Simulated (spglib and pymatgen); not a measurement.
Film: LaSnPd, Pnma (No. 62), a = 7.6759 Å, b = 4.7339 Å, c = 7.9628 Å, α = β = γ = 90.00°.

Substrate: TiO2, P4₂/mnm (No. 136), a = b = 4.5998 Å, c = 2.9592 Å, α = β = γ = 90.00°; face (001).

Question: Find a small coincidence cell for low-index faces of LaSnPd on TiO2 (001), and its misfit.

Answer: One answer among several that fit: lattice matching after Zur and McGill, cells up to 250 Å², about 3 % in length and 1 % in angle, strain as put on the film; geometry alone, chemistry at the interface ignored.

| film face | film meshes | substrate meshes | area (Å²) | side 1 (Å) | side 2 (Å) | angle (°) | strain 1 (%) | strain 2 (%) |
|---|---|---|---|---|---|---|---|---|
| (100) | 4 | 7 | 148.1 | 4.60 | 32.20 | 90.0 | -2.8 | +1.1 |
| (010) | none | – | – | – | – | – | – | – |
| (001) | 3 | 5 | 105.8 | 4.60 | 23.00 | 90.0 | -2.8 | -0.1 |
| (110) | none | – | – | – | – | – | – | – |

TiO2: Coordinates from mp-2657 of the Materials Project (computed, not measured).

Structure: Materials Project mp-1095476, relaxed with DFT. (spglib and pymatgen; tolerance 0.01 Å.)
